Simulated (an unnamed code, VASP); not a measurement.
**Cross-check of GeH2 between VASP and the unnamed code**

One calculation is typed for both programs; each brings its own data sets. How far apart do they land? The cell is generated by rule, not measured, and may not be a known phase. The cell is taken from a series of runs on this material, whose earlier steps may have relaxed, scaled, displaced or heated it; both programs get it as it stands.

Main program and level: unnamed code; plane waves, with VASP 6.6.1 beside it; PBEsol.

The structure was built from a prototype and need not be the compound's stable phase.

## 1. The starting structure

It takes space group P4_12_12 (No. 92, tetragonal). Conventional cell: a = 4.316 Å, b = 4.316 Å, c = 6.500 Å, α = 90.00°, β = 90.00°, γ = 90.00°. Ge has 2 H at 1.55 Å nearest. Nearest to H lie 1 Ge at 1.55 Å. Farther neighbours are not listed.

Coordinates:

```
Ge H
1.0
     4.31615    0.00000    0.00000
     0.00000    4.31615    0.00000
     0.00000    0.00000    6.50026
Ge H
4 8
Direct
  0.99964 0.00036 0.00000
  0.00036 0.99964 0.50000
  0.49964 0.49964 0.25000
  0.50036 0.50036 0.75000
  0.30490 0.31435 0.09220
  0.31435 0.30490 0.40780
  0.68565 0.69510 0.90780
  0.69510 0.68565 0.59220
  0.80490 0.18565 0.15780
  0.81435 0.19510 0.84220
  0.18565 0.80490 0.34220
  0.19510 0.81435 0.65780
```

## 2. VASP: single point, PBEsol, pair 1

A single point takes one fixed geometry, so differences don't come from the geometry; what else differs is listed under the comparison.

Lines of VASP's logs that name or quote its potential files are left out.

INCAR

```
SYSTEM = GeH2
PREC = Accurate
ENCUT = 500
EDIFF = 1E-06
NELM = 120
ISMEAR = 1
SIGMA = 0.15
LREAL = .FALSE.
ALGO = Normal
GGA = PS
NBANDS = 44
LORBIT = 11
LWAVE = .FALSE.
LCHARG = .FALSE.
ISIF = 2
LASPH = .TRUE.
GGA_COMPAT = .FALSE.
KPAR = 2
```

POSCAR

```
GeH2
1.0
    4.3161536403      0.0000000000      0.0000000000
    0.0000000000      4.3161536403      0.0000000000
    0.0000000000      0.0000000000      6.5002619433
Ge H
4 8
Direct
    0.9996425227      0.0003574773      0.0000000000
    0.0003574773      0.9996425227      0.5000000000
    0.4996425227      0.4996425227      0.2500000000
    0.5003574773      0.5003574773      0.7500000000
    0.3049041724      0.3143498680      0.0921973693
    0.3143498680      0.3049041724      0.4078026307
    0.6856501320      0.6950958276      0.9078026307
    0.6950958276      0.6856501320      0.5921973693
    0.8049041724      0.1856501320      0.1578026307
    0.8143498680      0.1950958276      0.8421973693
    0.1856501320      0.8049041724      0.3421973693
    0.1950958276      0.8143498680      0.6578026307
```

KPOINTS

```
Automatic mesh
0
Gamma
8 8 6
0 0 0
```

Potentials, in the order of the species: Ge_d and H (PBE family, release 64).

Launch:

```bash
mpirun -np 2 vasp_std
```

Numbers of over 12 decimals in the logs are rounded to 6 here.

Log:

```text
[banner, memory and clock lines left out]
running    2 mpi-ranks, on    1 nodes
 distrk:  each k-point on    1 cores,    2 groups
 distr:  one band on    1 cores,    1 groups

 POSCAR found type information on POSCAR GeH
 POSCAR found :  2 types and      12 ions
|                                                                             |
|               ----> ADVICE to this user running VASP <----                  |
|                                                                             |
|     You enforced a specific xc type in the INCAR file but a different       |
|     [... a line on the potential file left out ...]
|     I HOPE YOU KNOW WHAT YOU ARE DOING!                                     |
|                                                                             |

 LDA part: xc-table for (Slater+PW92), standard interpolation
 POSCAR, INCAR and KPOINTS ok, starting setup
 FFT: planning ... GRIDC
 FFT: planning ... GRID_SOFT
 FFT: planning ... GRID
 WAVECAR not read
 entering main loop
       N       E                     dE             d eps       ncg     rms          rms(c)
DAV:   1     0.611718461257E+03    0.61172E+03   -0.29082E+04  6480   0.350E+03
DAV:   2     0.736850335362E+02   -0.53803E+03   -0.50720E+03  5280   0.841E+02
DAV:   3    -0.347208806913E+02   -0.10841E+03   -0.10502E+03  5844   0.203E+02
DAV:   4    -0.417458369472E+02   -0.70250E+01   -0.69535E+01  6272   0.582E+01
DAV:   5    -0.419045283470E+02   -0.15869E+00   -0.15832E+00  5996   0.992E+00    0.857E+00
DAV:   6    -0.406324460100E+02    0.12721E+01   -0.61810E-01  7164   0.634E+00    0.448E+00
DAV:   7    -0.402737161774E+02    0.35873E+00   -0.11499E+00  7028   0.612E+00    0.664E-01
DAV:   8    -0.402818110902E+02   -0.80949E-02   -0.22576E-01  6280   0.410E+00    0.451E-01
DAV:   9    -0.402818883582E+02   -0.77268E-04   -0.89102E-03  6764   0.108E+00    0.231E-01
DAV:  10    -0.402813063688E+02    0.58199E-03   -0.24362E-03  6244   0.488E-01    0.649E-02
DAV:  11    -0.402813000417E+02    0.63271E-05   -0.11660E-03  6684   0.254E-01    0.351E-02
DAV:  12    -0.402812888414E+02    0.11200E-04   -0.17380E-04  6016   0.103E-01    0.271E-02
DAV:  13    -0.402812874973E+02    0.13441E-05   -0.70043E-06  5212   0.180E-02    0.190E-02
DAV:  14    -0.402812674564E+02    0.20041E-04   -0.35914E-05  7088   0.637E-02    0.545E-03
DAV:  15    -0.402812683148E+02   -0.85844E-06   -0.11704E-05  5520   0.179E-02    0.543E-03
DAV:  16    -0.402812684047E+02   -0.89867E-07   -0.27555E-07  3028   0.448E-03
   1 F= -.40281268E+02 E0= -.40281412E+02  d E =0.431477E-03
```

Hardware: 2 MPI ranks of Intel Xeon 6975P-C (Granite Rapids), shared host.

From OUTCAR (step 2):

```text
ion  position               nearest neighbor table
   1  1.000  0.000  0.000-   9 1.55  10 1.55
   2  0.000  1.000  0.500-  11 1.55  12 1.55
   3  0.500  0.500  0.250-   5 1.55   6 1.55
   4  0.500  0.500  0.750-   7 1.55   8 1.55
   5  0.305  0.314  0.092-   3 1.55
   6  0.314  0.305  0.408-   3 1.55
   7  0.686  0.695  0.908-   4 1.55
   8  0.695  0.686  0.592-   4 1.55
   9  0.805  0.186  0.158-   1 1.55
  10  0.814  0.195  0.842-   1 1.55
  11  0.186  0.805  0.342-   2 1.55
  12  0.195  0.814  0.658-   2 1.55

  LATTYP: Found a simple tetragonal cell.
 ALAT       =     4.3161536403
 C/A-ratio  =     1.5060311761

 Subroutine GETGRP returns: Found  8 space group operations
 (whereof  2 operations were pure point group operations)

The static configuration has the point symmetry C_2 .
 The point group associated with its full space group is D_4 .

 Found     60 irreducible k-points:

   k-points           NKPTS =     60   k-points in BZ     NKDIM =     60   number of bands    NBANDS=     44

   dimension x,y,z NGX =    32 NGY =   32 NGZ =   48
   dimension x,y,z NGXF=    64 NGYF=   64 NGZF=   96

   ENCUT  =  500.0 eV  36.75 Ry    6.06 a.u.   7.87  7.87 11.85*2*pi/ulx,y,z

   NELECT =      64.0000    total number of electrons

 k-points in reciprocal lattice and weights: Automatic mesh
   0.00000000  0.00000000  0.00000000       0.003
   0.12500000  0.00000000  0.00000000       0.010
   0.25000000  0.00000000  0.00000000       0.010
   0.37500000  0.00000000  0.00000000       0.010
   0.50000000  0.00000000  0.00000000       0.005
   0.12500000  0.12500000  0.00000000       0.010
   0.25000000  0.12500000  0.00000000       0.021
   0.37500000  0.12500000  0.00000000       0.021
   0.50000000  0.12500000  0.00000000       0.010
[...]
0.50000000  0.37500000  0.50000000       0.010
   0.50000000  0.50000000  0.50000000       0.003

 average (electrostatic) potential at core
       1 -75.2193       2 -75.2193       3 -75.2193       4 -75.2193       5 -33.3701
       6 -33.3701       7 -33.3701       8 -33.3701       9 -33.3701      10 -33.3701
      11 -33.3701      12 -33.3701

 E-fermi :   3.8839

 k-point     1 :       0.0000    0.0000    0.0000
  band No.  band energies     occupation
    ...
     28       0.4538      2.00000
     29       0.4538      2.00000
     30       0.5537      2.00000
     31       1.4485      2.00000
     32       2.9603      2.00000
     33       5.4794     -0.00000
     34       6.1642     -0.00000
     35       6.6685     -0.00000
     36       6.6685     -0.00000
     37       7.2967      0.00000
    ...

 k-point     2 :       0.1250    0.0000    0.0000
  band No.  band energies     occupation
    ...
     28      -0.1379      2.00000
     29       0.6890      2.00000
     30       1.1181      2.00000
     31       1.6925      2.00000
     32       3.0922      2.00000
     33       5.5129     -0.00000
     34       5.7857     -0.00000
     35       6.0852     -0.00000
     36       6.5645     -0.00000
     37       7.0731      0.00000
    ...

 k-point     3 :       0.2500    0.0000    0.0000
  band No.  band energies     occupation
    ...
     28      -0.0949      2.00000
     29       1.1065      2.00000
     30       1.3987      2.00000
     31       2.2138      2.00000
     32       3.3648      2.00001
     33       4.7741     -0.00000
     34       4.9076     -0.00000
     35       5.6174     -0.00000
     36       6.1757     -0.00000
     37       7.6390      0.00000
    ...

  Total        4.3121815      4.3121815     16.7437753      0.0000000      0.0000000      0.0000000
  in kB       57.0535886     57.0535886    221.5334548      0.0000000      0.0000000      0.0000000
  external PRESSURE =     111.8802107 kB  Pullay stress =       0.0000000 kB

  energy-cutoff  :      500.00
  volume of cell :      121.09
      direct lattice vectors                 reciprocal lattice vectors
     4.316153640  0.000000000  0.000000000     0.231687767  0.000000000  0.000000000
     0.000000000  4.316153640  0.000000000     0.000000000  0.231687767  0.000000000
     0.000000000  0.000000000  6.500261943     0.000000000  0.000000000  0.153839954

 POSITION                                       TOTAL-FORCE (eV/Angst)
 -----------------------------------------------------------------------------------
      4.31461      0.00154      0.00000         1.328960     -1.328960      0.000000
      0.00154      4.31461      3.25013        -1.328960      1.328960      0.000000
      2.15653      2.15653      1.62507         1.328960      1.328960      0.000000
      2.15962      2.15962      4.87520        -1.328960     -1.328960      0.000000
      1.31601      1.35678      0.59931        -0.967919     -0.584136     -1.221054
      1.35678      1.31601      2.65082        -0.584136     -0.967919      1.221054
      2.95937      3.00014      5.90095         0.584136      0.967919      1.221054
      3.00014      2.95937      3.84944         0.967919      0.584136     -1.221054
      3.47409      0.80129      1.02576        -0.967919      0.584136      1.221054
      3.51486      0.84206      5.47450        -0.584136      0.967919     -1.221054
      0.80129      3.47409      2.22437         0.584136     -0.967919     -1.221054
      0.84206      3.51486      4.27589         0.967919     -0.584136      1.221054
 -----------------------------------------------------------------------------------
    total drift:                                0.000000     -0.000000      0.000000

  FREE ENERGIE OF THE ION-ELECTRON SYSTEM (eV)
  ---------------------------------------------------
  free  energy   TOTEN  =       -40.2812684047 eV

  energy  without entropy=      -40.2816998820  energy(sigma->0) =      -40.28141223

 total charge
# of ion       s       p       d       tot
------------------------------------------
    1        1.274   1.061  10.071  12.407
    2        1.274   1.061  10.071  12.407
    3        1.274   1.061  10.071  12.407
    4        1.274   1.061  10.071  12.407
    5        0.556   0.018   0.000   0.574
    6        0.556   0.018   0.000   0.574
    7        0.556   0.018   0.000   0.574
    8        0.556   0.018   0.000   0.574
    9        0.556   0.018   0.000   0.574
   10        0.556   0.018   0.000   0.574
   11        0.556   0.018   0.000   0.574
   12        0.556   0.018   0.000   0.574
--------------------------------------------------
tot          9.542   4.392  40.285  54.220

[... 3 further parts left out ...]
```

The run ends at a pressure of 11.19 GPa, with forces up to 1.9 eV/Å.

## 3. The unnamed code: single point, PBEsol, pair 1

The unnamed code runs on its default PAW (the set named soft_2) files.

The same cell, functional, mesh and smearing now go to the unnamed code, which takes its cutoff from its data sets.

input.yaml

```yaml
crystal:
  lattice:
    - [4.3161536403, 0.0, 0.0]
    - [0.0, 4.3161536403, 0.0]
    - [0.0, 0.0, 6.5002619433]
  atoms:
    - { symbol: Ge, position: [-0.0003574773, 0.0003574773, 0.0] }
    - { symbol: Ge, position: [0.0003574773, -0.0003574773, 0.5] }
    - { symbol: Ge, position: [0.4996425227, 0.4996425227, 0.25] }
    - { symbol: Ge, position: [0.5003574773, 0.5003574773, 0.75] }
    - { symbol: H, position: [0.3049041724, 0.314349868, 0.0921973693] }
    - { symbol: H, position: [0.314349868, 0.3049041724, 0.4078026307] }
    - { symbol: H, position: [0.685650132, 0.6950958276, -0.0921973693] }
    - { symbol: H, position: [0.6950958276, 0.685650132, 0.5921973693] }
    - { symbol: H, position: [0.8049041724, 0.185650132, 0.1578026307] }
    - { symbol: H, position: [0.814349868, 0.1950958276, 0.8421973693] }
    - { symbol: H, position: [0.185650132, 0.8049041724, 0.3421973693] }
    - { symbol: H, position: [0.1950958276, 0.814349868, 0.6578026307] }
kpoints:
  mp_grid: { grid: [8, 8, 6] }
hamiltonian:
  xc: pbesol
scf:
  occupations: { method: methfessel_paxton, width: 0.15 }
output:
  forces: true
  stress: true
  eigenvalues: true
```

Launch:

```bash
dft run input.yaml --threads 8 --pin off --max-ram 14336MiB --backend cpu --events-out ev --progress --plain --runs-dir out
```

Log:

```text
Engine: dft, aarch64-unknown-linux-gnu
Pseudopotentials: kind: paw
Pseudopotential: Ge, paw, valence charge 14, recommended cutoff 420 eV (normal), Ge.paw
Pseudopotential: H, paw, valence charge 1, recommended cutoff 420 eV (normal), H.paw
Functional definition: PBEsol
  exchange = pbesol_x
  correlation = pbesol_c
Crystal: 12 atoms, lattice volume = 121.095 Å³
Basis set: ecut = 420 eV, 2333 PW (Γ), exchange–correlation on 60×60×90 points (8 copies of the dense FFT grid, shifted against one another)
Bands: 44, of which v1, the nominal top of the filled ones, is band 32 counted from 1 (31 counted from 0)
Symmetry: 8 space group operations
Space group: P41212 (ITA 92), of the structure as read, at distance tolerance 4.9e-5 Å
k-points: 60 of 384 (time reversal used)
Non-local potential: Ge, projectors of the file, l = 0: 2, l = 1: 2, l = 2: 3, l = 3: 1
Non-local potential: H, projectors of the file, l = 0: 2, l = 1: 1
PAW form: soft (Blöchl's): semilocal exchange-correlation on the pseudo side does not see the compensation charge
PAW frozen core: Ge, regenerated for the run's functional, and the local potential with it (the file was generated under x = pbe(κ = 0.804, μ = 0.219515), c = pbe(β = 0.066725))
PAW one-centre angular grid: Ge, 590 points (default); XC on 64 Gauss nodes
PAW one-centre angular grid: H, 110 points (default); XC on 64 Gauss nodes
Initial density: superposition of atomic densities (neutral atoms: chi_scale 0, normalization atom), corrected by the library's trained network
Initial wavefunctions: pseudopotential atomic-orbital guess
Functional: x = pbesol(κ = 0.804, μ = 0.123457), c = pbesol(β = 0.046)
SCF iter   1: F=—  HF=-17133.346872 eV  |F-HF|=—  |Δ(HF+E_count)|=         —  Δρ=6.37e-3  dr2=4.16e-2  ethr=1.77e-3  ⟨swp⟩=5.9  Hψ=10338  notcnv=0  defer=40
preconditioner: auto → Kerker (q_TF=auto, 2.453 Å⁻¹)  [metal: Δε(μ)=0.066 eV  Ē_g=22.290 eV  σ=0.150 eV  W_gap=0.35  n_scr=36 (ndim 8)  ℏωp=27.0 eV  f_vac=0.000  D(μ)=0.79/eV (n_scr^D=2)]
SCF iter   2: F=—  HF=-17133.335967 eV  |F-HF|=—  |Δ(HF+E_count)|=   1.09e-2  S|Δr|=    0.00e0  Δρ=3.70e-3  dr2=1.38e-2  ethr=6.50e-5  ⟨swp⟩=1.0  Hψ=3120  notcnv=0  defer=41
SCF iter   3: F=—  HF=-17133.333258 eV  |F-HF|=—  |Δ(HF+E_count)|=   2.71e-3  S|Δr|=    0.00e0  Δρ=1.18e-3  dr2=9.30e-4  ethr=2.16e-5  ⟨swp⟩=2.0  Hψ=4196  notcnv=0  defer=41
SCF iter   4: F=—  HF=-17133.332025 eV  |F-HF|=—  |Δ(HF+E_count)|=   1.23e-3  S|Δr|=    0.00e0  Δρ=5.73e-4  dr2=2.34e-4  ethr=1.45e-6  ⟨swp⟩=2.0  Hψ=4194  notcnv=0  defer=41
SCF iter   5: F=—  HF=-17133.332036 eV  |F-HF|=—  |Δ(HF+E_count)|=   1.14e-5  S|Δr|=    0.00e0  Δρ=2.59e-4  dr2=4.15e-5  ethr=3.66e-7  ⟨swp⟩=2.0  Hψ=4197  notcnv=0  defer=41
SCF iter   6: F=—  HF=-17133.331989 eV  |F-HF|=—  |Δ(HF+E_count)|=   4.74e-5  S|Δr|=    0.00e0  Δρ=1.15e-4  dr2=8.16e-6  ethr=6.48e-8  ⟨swp⟩=2.0  Hψ=3630  notcnv=0  defer=41
SCF iter   7: F=—  HF=-17133.332038 eV  |F-HF|=—  |Δ(HF+E_count)|=   4.94e-5  S|Δr|=    0.00e0  Δρ=3.29e-5  dr2=6.54e-7  ethr=1.28e-8  ⟨swp⟩=2.0  Hψ=4196  notcnv=0  defer=41
SCF iter   8: F=-17133.332038 eV  HF=-17133.332038 eV  |F-HF|=4.03e-8  |Δ(HF+E_count)|=   6.73e-7  S|Δr|=    0.00e0  Δρ=5.01e-6  dr2=1.58e-8  ethr=1.56e-10  ⟨swp⟩=6.8  Hψ=12193  notcnv=0
SCF 1 converged in 8 iterations: F = -17133.332038 eV  dr2 = 1.58e-8
  greatest PAW one-centre occupation: 0.998 electrons in one spin orbital (limit 2), on the Ge atom at site 0 (counted from 0), in its partial waves of l = 2
SCF converged after 8 iterations
Stability not checked: this state was not tested for a lower state beside it, because cold or Methfessel-Paxton smearing, or corrected tetrahedra, fill the levels in a way that the test cannot read (fill_not_monotonic; see scf.lower_state_search)
Free energy (F): -17133.332038 eV
Harris-Foulkes:  -17133.332038 eV  (|F-HF|=4.03e-8)
Internal energy: -17133.332420 eV  (E = F + TS)
E sigma→0 (E₀):  -17133.332133 eV
Entropy (-TS):   0.000382 eV (0.032 meV/atom)
Fermi energy:    6.727676 eV
--- Per-component energies (eV) ---
  E_band       = -702.976209
  E_kinetic    = 557.429827
  E_local      = -9974.440727  (includes V_loc(G=0)·N_el)
  E_nonlocal   = 1682.683188
  E_hartree    = 4308.593135
  E_xc         = -373.200023
  E_vxc        = -353.850005  (∫ρ·V_xc dr)
  E_paw        = -7906.268529  (= ΣΔE_a)
  E_vpaw       = -1231.991580  (= ΣTr[D̂ρ^β])
  E_aug_tail   = -0.009110  (compensation charges beyond the density's cutoff)
  E_ewald      = -5431.791927
  E_core_change = 3.671745  (= ΣΔE_core)
  E_smearing   = 0.000382  (= −TS)
  E_closure    = -0.000000  (closes the sum)
  Σ components = -17133.332038   (vs F -17133.332038, Δ=0.00e0)
--- Forces (eV/Å), atoms counted from 1 ---
  atom   1  Ge     1.34818129    -1.34818129     0.00000000
  atom   2  Ge    -1.34818129     1.34818129     0.00000000
  atom   3  Ge     1.34818129     1.34818129     0.00000000
  atom   4  Ge    -1.34818129    -1.34818129    -0.00000000
  atom   5  H     -0.97964414    -0.59400562    -1.23149418
  atom   6  H     -0.59400562    -0.97964414     1.23149418
  atom   7  H      0.59400562     0.97964414     1.23149418
  atom   8  H      0.97964414     0.59400562    -1.23149418
  atom   9  H     -0.97964414     0.59400562     1.23149418
  atom  10  H     -0.59400562     0.97964414    -1.23149418
  atom  11  H      0.59400562    -0.97964414    -1.23149418
  atom  12  H      0.97964414    -0.59400562     1.23149418
  max |Σ_I F_I| component: 5.55e-16 eV/Å
--- Stress (GPa, compression-positive) ---
        5.970804       0.000000       0.000000
        0.000000       5.970804       0.000000
        0.000000       0.000000      22.445856
  P = ⅓ Tr σ = 11.4625 GPa (114.625 kbar)
--- Band table (eV; the first three rows and the last of 60) ---
  k-point 0: bands = [... 28 lower, 3.2959, 3.4019, 4.2887, 5.8004, 8.3254, 9.0058, 9.5142, 9.5142, ... 8 higher]
  k-point 1: bands = [... 28 lower, 3.0965, 4.1682, 4.3234, 6.1709, 8.0241, 9.0895, 9.4039, 9.4697, ... 8 higher]
  k-point 2: bands = [... 28 lower, 2.5157, 3.6304, 5.5056, 6.7964, 8.0215, 9.0322, 9.0538, 9.2212, ... 8 higher]
  k-point 59: bands = [... 28 lower, 4.1553, 4.1553, 4.1553, 4.1553, 8.2701, 8.2701, 8.2701, 8.2701, ... 8 higher]
```

It took 3.7 s on 8 threads of Arm Neoverse V2, shared host.

The run ends at a pressure of 11.46 GPa, with forces up to 1.9 eV/Å.

## 4. Differences

Known differences besides the potentials themselves: the cutoff is 420 eV in the unnamed code and 500 eV in VASP; the unnamed code makes its cores anew for this functional, VASP keeps those of its PBE data sets. Total energies have different zeros and are not compared.

Both answers:

| quantity | unnamed code | VASP | difference |
| --- | --- | --- | --- |
| pressure (GPa) | 11.46 | 11.19 | +0.27 |

Forces on 7 of the 12 atoms, those with the largest forces and the largest differences (eV/Å; atoms numbered as in POSCAR):

| atom | unnamed code x, y, z | VASP x, y, z |
| --- | --- | --- |
| Ge1 | 1.348, -1.348, 0.000 | 1.329, -1.329, 0.000 |
| Ge2 | -1.348, 1.348, 0.000 | -1.329, 1.329, 0.000 |
| Ge3 | 1.348, 1.348, 0.000 | 1.329, 1.329, 0.000 |
| Ge4 | -1.348, -1.348, 0.000 | -1.329, -1.329, 0.000 |
| H5 | -0.980, -0.594, -1.231 | -0.968, -0.584, -1.221 |
| H6 | -0.594, -0.980, 1.231 | -0.584, -0.968, 1.221 |
| H7 | 0.594, 0.980, 1.231 | 0.584, 0.968, 1.221 |

The forces differ by 13 meV/Å r.m.s., which is 1.3 % of the r.m.s. force of 1.004 eV/Å (both taken over all components).

(Part 1 of 2 ends here.)

[Lines on the potential files, build, host, timing and source positions are cut from VASP's logs without a mark.]

[Logs are printed without paths, hosts, clocks, repeated set-up lines and the standing remarks that a program may print on its own settings, such as how far it seeks lower states.]

[Hosts, paths, dates, database ids (printed as entryN), source tags and the programs' standing remarks are cut or masked in the printed files.]

[VASP runs that did not converge can be left out without a line of their own.]
